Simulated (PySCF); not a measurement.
Gas-phase reaction: 3 SO₃ + N₂O = 3 SO₂ + 2 NO₂

Energies from PySCF (xtb for GFN2), thermal terms from the rigid-rotor harmonic-oscillator model, ideal gas at 1 bar. The comparison is the NASA 1993 polynomial table, which mixes measured and estimated data. † marks an energy on the PBE0/def2-TZVP geometry and frequencies; other levels use their own. Open shells (unrestricted): NO₂ (multiplicity 2); the rest are closed-shell singlets. GFN2 has no spin-polarisation term.

PBE/def2-TZVP† gives ΔH°(298 K) = 223.8 kJ.

Problem. What does GFN2-xTB give, and where does the table lie?

Solution. GFN2-xTB: 331.4 kJ. Table: 283.5 kJ.
